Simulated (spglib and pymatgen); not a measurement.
# CdTe in Cmc2₁

```cif
data_Cd4Te4
_chemical_formula_sum 'Cd4 Te4'
_space_group_name_H-M_alt 'Cmc21'
_space_group_IT_number 36
_space_group_name_Hall 'C 2c -2'
_cell_length_a 4.72108
_cell_length_b 8.07230
_cell_length_c 7.63690
_cell_angle_alpha 90.000
_cell_angle_beta 90.000
_cell_angle_gamma 90.000
loop_
_atom_site_label
_atom_site_type_symbol
_atom_site_symmetry_multiplicity
_atom_site_Wyckoff_symbol
_atom_site_fract_x
_atom_site_fract_y
_atom_site_fract_z
_atom_site_occupancy
Cd1 Cd 4 a 0.00000 0.15153 0.99983 1
Te1 Te 4 a 0.00000 0.18219 0.37517 1
```

Question: What layers does a cut along (010) meet, and what is the surface unit cell?

Answer: Surface mesh 4.721 Å × 7.637 Å, angle 90.0°, area 36.05 Å². The stacking repeats (up to a lateral shift) every 4.036 Å. Layers (atoms within 0.1 Å grouped), per mesh:

```csv
layer,height (Å),atoms,gap to next (Å)
1,0.00,Cd,0.25
2,0.25,Te,1.09
3,1.34,Te,0.25
4,1.59,Cd,2.45
```

The structure is the DFT-relaxed one (GGA, GGA+U or r2SCAN) of Materials Project entry mp-685146. By spglib and pymatgen, symprec 0.01 Å.
